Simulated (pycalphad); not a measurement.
Computed with pycalphad from the COST 507 light-alloy database (1999), at 1 atm. These are 1990s assessments: newer ones move some temperatures and phases. Amounts are mole fractions of atoms.

Q: Give the equilibrium state of Al-2.864Zn-50.38Sn (wt.%) at 750 K.

A: 
```
T = 750.00 K, P = 101325 Pa, N = 1 mol of atoms
G = -32416 J/mol, H = 15446 J/mol, S = 63.82 J/(mol K)  (SER reference)
chemical potentials (J/mol): Al -27553, Zn -53455, Sn -50105
phase             fraction      x(Al)      x(Zn)      x(Sn)
FCC_A1              0.7373     0.9869     0.0121     0.0010
LIQUID              0.2627     0.2271     0.0417     0.7312
```

Q: Give the equilibrium state of Al-2.864Zn-50.38Sn (wt.%) at 425 K.

A: 
```
T = 425.00 K, P = 101325 Pa, N = 1 mol of atoms
G = -14708 J/mol, H = 3557 J/mol, S = 42.98 J/(mol K)  (SER reference)
chemical potentials (J/mol): Al -12699, Zn -19353, Sn -22434
phase             fraction      x(Al)      x(Zn)      x(Sn)
FCC_A1              0.8059     0.9761     0.0239   4.89e-06
BCT_A5              0.1941     0.0034     0.0034     0.9932
```

FCC_A1 is fcc; BCT_A5 is bct (Sn).
